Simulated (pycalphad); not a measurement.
# Effect of Zn content in Cu-Zn

CALPHAD calculation (pycalphad, COST 507 light-alloy database (1999)), 1 atm. No gas phase is included, though pure Zn would boil below 1331 K. These are 1990s assessments: newer ones move some temperatures and phases. Phase fractions are per mole of atoms. Kinetics are ignored, which matters at the lower temperatures.

| alloy | liquidus (K) | first solid | solidus (K) | phases at 425 K |
|---|---|---|---|---|
| Cu-7.341Zn (wt.%) | 1331 | fcc | 1322 | fcc 1.00 |
| Cu-14.65Zn (wt.%) | 1300 | fcc | 1283 | fcc 1.00 |
| Cu-21.93Zn (wt.%) | 1265 | fcc | 1241 | fcc 1.00 |
| Cu-29.18Zn (wt.%) | 1227 | fcc | 1197 | fcc 1.00 |
| Cu-43.6Zn (wt.%) | 1160 | bcc | 1153 | ordered bcc (B2) 0.92, fcc 0.08 |
